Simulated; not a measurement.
## Quick settings and what they miss: Ni₃Sn₄Pt₂ (P1, 9 atoms in the cell)

Self-consistent single point.

```
Ni3(Sn2Pt)2
1.0
    4.21192     0.00000     0.00000
   -2.10596     3.64763     0.00000
    0.00000     0.00000    10.62017
Ni Sn Pt
3 4 2
Direct
  0.99757   0.01144   0.12527
  0.32643   0.66507   0.24040
  0.31532   0.64394   0.74711
  0.98962   0.00430   0.37872
  0.00315   0.99406   0.86413
  0.67719   0.35974   0.14263
  0.68216   0.33210   0.62439
  0.32376   0.66520   0.99587
  0.35146   0.65750   0.50646
```

Method: PBEsol, PAW files made with PBE (plane waves).

Base settings: basis.ecutwfc = 30.9 Ry; kpoints.mp_grid.grid = 5 5 2; hamiltonian.xc = pbesol; hamiltonian.pseudopotentials = {kind: paw} (the program's default PAW files); scf.occupations.method = cold; scf.occupations.width = 0.01 Ry.

Tight run (finer mesh or higher cutoff; not a proven limit): basis.ecutwfc: 30.9 Ry → 43.4 Ry; kpoints.mp_grid.grid: 5 5 2 → 7 7 3; scf.convergence.dr2_threshold: default (1e-07 eV) → 1e-09 eV. It gave Fermi level (on the code's own zero) 14.97 eV; pressure -5.58 GPa; largest force (vector length) 1.067 eV/Å.

Quick runs, as changes from the base:
- A: the base itself
- B: basis.ecutwfc: 30.9 Ry → 18.4 Ry; kpoints.mp_grid.grid: 5 5 2 → 3 3 3
- C: basis.ecutwfc: 30.9 Ry → 24.6 Ry; kpoints.mp_grid.grid: 5 5 2 → 2 2 2
- D: basis.ecutwfc: 30.9 Ry → 15.4 Ry; kpoints.mp_grid.grid: 5 5 2 → 4 4 4; kpoints.mp_grid.shift: default → 0.5 0.5 0.5

Energies are extrapolated to zero smearing width, which holds to low order in the width alone.

The count of work is k-points × plane waves × bands × iterations; it is no time. 

Pressures in the table are the program's without its Pulay estimate, at a fixed set of plane waves; the tight run's value above holds the estimate.

The starting cell comes from a database of computed structures (which also holds hypothetical and non-ambient phases and stackings), without a prior relaxation at this level. Its atoms were displaced at random from the sites of space group no. 156. Spin polarisation is off. In the base run, with a pressure of about -6 GPa the cell is away from its equilibrium volume at this level. In the base run, forces exceed 1 eV/Å.

```
run  energy less tight (meV/atom)  pressure less tight (GPa)  largest miss in a force vector (eV/Å)  count of work / tight
---  ----------------------------  -------------------------  -------------------------------------  ---------------------
A                            -4.9                      -0.10                                  0.126                   0.13
B                          1349.5                     -77.16                                  0.400                  0.039
C                          -115.6                      -5.93                                  0.958                  0.030
D                          6471.9                    -292.63                                  0.912                  0.063
```

Among the runs at the tight run's level, the energy misses run from 4.9 to 6471.9 meV/atom.

Left out of this page: 2 runs of the series outside the window shown, repeating another row's setting, or not comparable.

Keys are those of the program.
